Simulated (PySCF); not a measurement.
Gas-phase reaction: 2 GeI₂ + 4 F = GeF₄ + GeI₄

Energies from PySCF (xtb for GFN2), thermal terms from the rigid-rotor harmonic-oscillator model, ideal gas at 1 bar. † marks an energy on the PBE0/def2-TZVP geometry and frequencies; other levels use their own. MP2 freezes the core. Open shells (unrestricted): F (multiplicity 2, electronic degeneracy 6); the rest are closed-shell singlets. GFN2 has no spin-polarisation term. Spin-orbit splitting is ignored; it lowers the true energy and changes the entropy of F. B3LYP is the form with VWN-RPA correlation. I: scalar-relativistic def2 core potential, no spin-orbit coupling. Ge: all electrons, no relativistic terms. MP2 isn't extrapolated to the basis-set limit; its ΔH°(298 K) is -1730.9 kJ in def2-SVP and -1840.7 kJ in def2-TZVPP. The harmonic model lacks anharmonicity and excited electronic states, which grow with temperature; levels with a mode under 35 cm⁻¹ are left out. Soft modes under 120 cm⁻¹ make the harmonic entropy rough for GeI₂, GeI₄.

ΔH° and ΔS° at 298 K: B3LYP/def2-TZVP† -1592 kJ, -577 J/K; GFN2-xTB -1335 kJ, -551 J/K; MP2/def2-TZVPP† -1841 kJ, -577 J/K; PBE0/def2-QZVP† -1645 kJ, -577 J/K; ωB97X-V/def2-TZVP† -1720 kJ, -577 J/K.

**Question.** With the heat capacities included, give log10 K (1 bar) at 600, 800, 1600, 1800, 2000 K from B3LYP/def2-TZVP†, GFN2-xTB, MP2/def2-TZVPP†, PBE0/def2-QZVP†, ωB97X-V/def2-TZVP†.

**Answer.** 
```csv
T (K),B3LYP/def2-TZVP†,GFN2-xTB,MP2/def2-TZVPP†,PBE0/def2-QZVP†,ωB97X-V/def2-TZVP†
600,108.4,87.5,130.1,113.0,119.5
800,73.8,58.5,90.0,77.2,82.1
1600,22.0,15.2,30.1,23.7,26.2
1800,16.3,10.4,23.5,17.8,20.0
2000,11.7,6.6,18.2,13.1,15.0
```
